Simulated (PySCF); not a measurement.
Gas-phase reaction: ZnI2 + 6 F2 ⇌ ZnF2 + 2 IF5

Computed with PySCF and rigid-rotor harmonic-oscillator thermochemistry at 1 bar. † marks an energy on the PBE0/def2-TZVP geometry and frequencies; other levels use their own. CCSD(T) freezes the core. All species are closed-shell singlets. I: scalar-relativistic def2 core potential, no spin-orbit coupling. Zn: all electrons, no relativistic terms. CCSD(T) isn't extrapolated to the basis-set limit; its ΔH°(298 K) is -1587.5 kJ in def2-SVP and -2092.6 kJ in def2-TZVPP. The harmonic model lacks anharmonicity and excited electronic states, which grow with temperature; levels with a mode under 35 cm⁻¹ are left out. Soft modes under 120 cm⁻¹ make the harmonic entropy rough for ZnI2.

```json
[
 {"level": "BLYP/def2-TZVP†", "ΔE electronic, kJ": "-2020", "ΔH°(298 K), kJ": "-2007", "ΔS°(298 K), J/K": "-599", "ΔG°(1600 K), kJ": "-1098"},
 {"level": "CCSD(T)/def2-SVP†", "ΔE electronic, kJ": "-1601", "ΔH°(298 K), kJ": "-1588", "ΔS°(298 K), J/K": "-599", "ΔG°(1600 K), kJ": "-679"},
 {"level": "PBE0/def2-QZVP†", "ΔE electronic, kJ": "-2187", "ΔH°(298 K), kJ": "-2174", "ΔS°(298 K), J/K": "-599", "ΔG°(1600 K), kJ": "-1265"},
 {"level": "PBE0/def2-SVP†", "ΔE electronic, kJ": "-1736", "ΔH°(298 K), kJ": "-1723", "ΔS°(298 K), J/K": "-599", "ΔG°(1600 K), kJ": "-814"},
 {"level": "PBE0/def2-TZVP", "ΔE electronic, kJ": "-2073", "ΔH°(298 K), kJ": "-2060", "ΔS°(298 K), J/K": "-599", "ΔG°(1600 K), kJ": "-1151"},
 {"level": "ωB97M-V/def2-TZVP†", "ΔE electronic, kJ": "-2070", "ΔH°(298 K), kJ": "-2057", "ΔS°(298 K), J/K": "-599", "ΔG°(1600 K), kJ": "-1148"}
]
```
ΔH° is lowest at PBE0/def2-QZVP† and highest at CCSD(T)/def2-SVP†. No reference value is set beside these.
